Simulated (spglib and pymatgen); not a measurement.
```cif
data_Cl12Lu2Na6
_chemical_formula_sum 'Na6 Lu2 Cl12'
_space_group_name_H-M_alt 'P21/c'
_space_group_IT_number 14
_space_group_name_Hall '-P 2ybc'
_cell_length_a 6.74083
_cell_length_b 7.19674
_cell_length_c 11.97898
_cell_angle_alpha 90.000
_cell_angle_beta 123.349
_cell_angle_gamma 90.000
loop_
_atom_site_label
_atom_site_type_symbol
_atom_site_symmetry_multiplicity
_atom_site_Wyckoff_symbol
_atom_site_fract_x
_atom_site_fract_y
_atom_site_fract_z
_atom_site_occupancy
Na1 Na 2 d 0.50000 0.00000 0.50000 1
Na2 Na 4 e 0.71201 0.07839 0.23887 1
Lu1 Lu 2 a 0.00000 0.00000 0.00000 1
Cl1 Cl 4 e 0.24708 0.30122 0.07977 1
Cl2 Cl 4 e 0.09838 0.93670 0.23779 1
Cl3 Cl 4 e 0.37489 0.82179 0.06172 1
```

List the strongest reflections for Cu Kα radiation (λ = 1.54184 Å).

Simulated powder pattern, Cu Kα, λ = 1.54184 Å (kinematic, ideal powder, no thermal factors, no anomalous dispersion; the 30 strongest lines at most, above 1 %, up to 2θ = 90°):

```tsv
2θ (°)	d (Å)	I/Imax (%)	hkl
15.16	5.843	100	(011)
15.74	5.631	35	(100)
15.97	5.550	43	(-1 0 2)
17.73	5.003	36	(002)
18.03	4.919	75	(-1 1 1)
24.74	3.598	17	(020)
25.24	3.528	38	(111)
25.54	3.488	35	(-1 1 3)
26.45	3.370	10.0	(-2 0 2)
29.26	3.052	12	(-2 1 2)
29.46	3.032	35	(120)
29.52	3.026	14	(013)
30.08	2.971	35	(-1 0 4)
30.50	2.931	40	(-2 1 1)
35.90	2.502	18	(004)
36.53	2.460	33	(-2 2 2)
39.03	2.308	15	(122)
39.89	2.260	24	(-1 3 1)
40.26	2.240	11	(113)
40.34	2.236	10	(-2 1 5)
40.65	2.220	16	(-1 1 5)
40.69	2.217	20	(220)
41.07	2.198	12	(-2 2 4)
43.87	2.064	13	(131)
44.05	2.056	12	(-1 3 3)
44.09	2.054	22	(024)
45.78	1.982	25	(-3 1 1)
46.31	1.961	21	(-3 1 5)
53.98	1.699	9.5	(124)
54.64	1.680	11	(-2 3 5)
```

The structure is the DFT-relaxed one (GGA, GGA+U or r2SCAN) of Materials Project entry mp-1210445. By spglib and pymatgen, symprec 0.01 Å.
